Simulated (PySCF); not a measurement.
Gas-phase reaction: C₂H₂ (acetylene) + 6 C₃H₈ = 5 C₄H₁₀ (isobutane)

Method: PySCF energies (xtb for GFN2) plus ideal-gas RRHO corrections (1 bar). The comparison is the NASA 1993 polynomial table, which mixes measured and estimated data. † marks an energy on the PBE0/def2-TZVP geometry and frequencies; other levels use their own. MP2 freezes the core. 6-31G* has spherical d functions here. All species are closed-shell singlets. B3LYP is the form with VWN-RPA correlation. MP2 isn't extrapolated to the basis-set limit; its ΔH°(298 K) is -296.3 kJ in def2-SVP and -283.4 kJ in def2-TZVPP. The harmonic model lacks anharmonicity and excited electronic states, which grow with temperature; levels with a mode under 35 cm⁻¹ are left out. Internal rotation in C₃H₈, C₄H₁₀ (isobutane) is treated as a harmonic vibration of one conformer, which makes the entropy rough.

```
level               ΔH°(298 K), kJ  minus table  ΔG°(2500 K), kJ
------------------  --------------  -----------  ---------------
table                       -275.1            -            533.4
B3LYP/6-31G*                -253.2         21.9            568.6
GFN2-xTB                    -312.1        -37.0            492.7
HF/6-31G*                   -231.1         44.0            597.7
HF/def2-TZVP†               -201.3         73.8            611.9
MP2/def2-SVP†               -296.3        -21.2            517.0
MP2/def2-TZVPP†             -283.4         -8.3            529.8
PBE/def2-SVP                -286.2        -11.1            526.6
PBE/def2-TZVP†              -256.1         19.0            557.1
r2SCAN/def2-TZVP†           -279.4         -4.3            533.8
LDA/def2-TZVP†              -366.1        -91.0            447.2
ωB97M-V/def2-TZVP†          -276.7         -1.6            536.6
```
